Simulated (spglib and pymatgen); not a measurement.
Ca in P6₃/mmc

Space group P6₃/mmc (No. 194); a = b = 3.9576 Å, c = 12.8694 Å, α = β = 90.00°, γ = 120.00°

| atom | site | symmetry | x | y | z |
|---|---|---|---|---|---|
| Ca | 2a | -3m. | 0.0000 | 0.0000 | 0.0000 |
| Ca | 2c | -6m2 | 0.3333 | 0.6667 | 0.2500 |

In a 2×2×2 supercell of the conventional cell, repeated periodically, the Ca atom at (0.0000, 0.0000, 0.0000) of the first cell is replaced by Sc; no atom relaxes.

Question: Give the symmetry of the changed crystal and its independent sites.

Answer: Trigonal, point group -3m (order 12, from 24), Pearson symbol hP32. Sites in one of the equivalent settings:

Space group P-3m1 (No. 164); a = 7.9151 Å, b = 7.9151 Å, c = 25.7388 Å, α = 90.00°, β = 90.00°, γ = 120.00°

```tsv
atom	site	symmetry	x	y	z
Sc	1a	-3m.	0.0000	0.0000	0.0000
Ca	1b	-3m.	0.0000	0.0000	0.5000
Ca	3e	.2/m.	0.0000	0.5000	0.0000
Ca	3f	.2/m.	0.5000	0.5000	0.5000
Ca	2c	3m.	0.0000	0.0000	0.2500
Ca	6i	.m.	0.5000	0.5000	0.2500
Ca	6i	.m.	0.1667	0.3333	0.1250
Ca	6i	.m.	0.3333	0.1667	0.3750
Ca	2d	3m.	0.6667	0.3333	0.1250
Ca	2d	3m.	0.3333	0.6667	0.3750
```

Structure: Materials Project mp-1183484, relaxed with DFT. Analysis: spglib and pymatgen, 0.01 Å.
